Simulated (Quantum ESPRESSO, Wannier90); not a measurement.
InCo3N (anti-perovskite): Wannier90 run

```xyz
5
Lattice="3.8271 0.0000 0.0000 0.0000 3.8271 0.0000 0.0000 0.0000 3.8271" Properties=species:S:1:pos:R:3 pbc="T T T"
In     0.0000     0.0000     0.0000
Co     1.9136     1.9136     0.0000
Co     0.0000     1.9136     1.9136
Co     1.9136     0.0000     1.9136
N      1.9136     1.9136     1.9136
```
Starting moments (μB, in the order of the record's atoms In Co Co Co N): 0.0 3.0 3.0 3.0 0.0.

Cell from Materials Project (mp-1068786), symmetrised, no further relaxation. Not found in the COD (Crystallography Open Database) copy used; not checked further. Level: PBEsol, spinors with spin-orbit coupling, ferromagnetic start along z; pw.x of Quantum ESPRESSO at 77 Ry with PseudoDojo potentials, 4×4×4 k-points, Wannier90. Density: 12×12×12 mesh, cold smearing 0.01 Ry. Only the ferromagnetic state was computed; other magnetic orders were not tried.

A tight-binding model is made by disentanglement and projection with no localisation steps (num_iter = 0), so the 44 orbitals stay atom-like: hydrogen-like In: s;p; Co: d; N: p, axes along x, y, z; frozen window up to 3.00 eV relative to the Fermi level. It follows pw.x to 20 meV rms for states up to 1.0 eV relative to the Fermi level. Matrix elements depend on this choice of orbitals and windows.

The 45 largest hoppings ⟨m,0|H|n,R⟩ between different sites (one of each Hermitian pair; signs follow the real orbitals' lobes; the list may end inside a set of equal values):

```
m                  n      R  distance of the centres (Å)  t (eV)  Im t (eV)
-------  -----------  -----  ---------------------------  ------  ---------
N5 pz↓      Co2 dz2↓  0 0 0                         1.91   1.508      0.000
N5 pz↓      Co2 dz2↓  0 0 1                         1.91  -1.508      0.000
N5 pz↑      Co2 dz2↑  0 0 0                         1.91   1.492      0.000
N5 pz↑      Co2 dz2↑  0 0 1                         1.91  -1.492      0.000
In1 pz↑      In1 pz↑  0 0 1                         3.83   1.394      0.000
In1 py↑      In1 py↑  0 1 0                         3.83   1.394      0.000
In1 px↑      In1 px↑  1 0 0                         3.83   1.394      0.000
In1 py↓      In1 py↓  0 1 0                         3.83   1.385      0.000
In1 px↓      In1 px↓  1 0 0                         3.83   1.385      0.000
In1 pz↓      In1 pz↓  0 0 1                         3.83   1.384      0.000
N5 px↓   Co3 dx2-y2↓  0 0 0                         1.91   1.306      0.000
N5 py↓   Co4 dx2-y2↓  0 0 0                         1.91  -1.306      0.000
N5 py↓   Co4 dx2-y2↓  0 1 0                         1.91   1.306      0.000
N5 px↓   Co3 dx2-y2↓  1 0 0                         1.91  -1.306      0.000
N5 px↑   Co3 dx2-y2↑  0 0 0                         1.91   1.293      0.000
N5 py↑   Co4 dx2-y2↑  0 0 0                         1.91  -1.293      0.000
N5 py↑   Co4 dx2-y2↑  0 1 0                         1.91   1.293      0.000
N5 px↑   Co3 dx2-y2↑  1 0 0                         1.91  -1.293      0.000
N5 px↓      Co2 dxz↓  0 0 0                         1.91  -1.291      0.000
N5 py↓      Co2 dyz↓  0 0 0                         1.91  -1.291      0.000
N5 px↓      Co2 dxz↓  0 0 1                         1.91   1.291      0.000
N5 py↓      Co2 dyz↓  0 0 1                         1.91   1.291      0.000
N5 pz↓      Co3 dxz↓  0 0 0                         1.91  -1.290      0.000
N5 pz↓      Co4 dyz↓  0 0 0                         1.91  -1.290      0.000
N5 pz↓      Co4 dyz↓  0 1 0                         1.91   1.290      0.000
N5 pz↓      Co3 dxz↓  1 0 0                         1.91   1.290      0.000
N5 px↓      Co4 dxy↓  0 0 0                         1.91  -1.290      0.000
N5 py↓      Co3 dxy↓  0 0 0                         1.91  -1.290      0.000
N5 px↓      Co4 dxy↓  0 1 0                         1.91   1.290      0.000
N5 py↓      Co3 dxy↓  1 0 0                         1.91   1.290      0.000
N5 pz↑      Co3 dxz↑  0 0 0                         1.91  -1.197      0.000
N5 pz↑      Co4 dyz↑  0 0 0                         1.91  -1.197      0.000
N5 pz↑      Co4 dyz↑  0 1 0                         1.91   1.197      0.000
N5 pz↑      Co3 dxz↑  1 0 0                         1.91   1.197      0.000
N5 px↑      Co4 dxy↑  0 0 0                         1.91  -1.197      0.000
N5 py↑      Co3 dxy↑  0 0 0                         1.91  -1.197      0.000
N5 px↑      Co4 dxy↑  0 1 0                         1.91   1.197      0.000
N5 py↑      Co3 dxy↑  1 0 0                         1.91   1.197      0.000
N5 px↑      Co2 dxz↑  0 0 0                         1.91  -1.197      0.000
N5 py↑      Co2 dyz↑  0 0 0                         1.91  -1.197      0.000
N5 px↑      Co2 dxz↑  0 0 1                         1.91   1.197      0.000
N5 py↑      Co2 dyz↑  0 0 1                         1.91   1.197      0.000
N5 px↓      Co3 dz2↓  0 0 0                         1.91  -0.754      0.000
N5 py↓      Co4 dz2↓  0 0 0                         1.91  -0.754      0.000
N5 py↓      Co4 dz2↓  0 1 0                         1.91   0.754      0.000
```
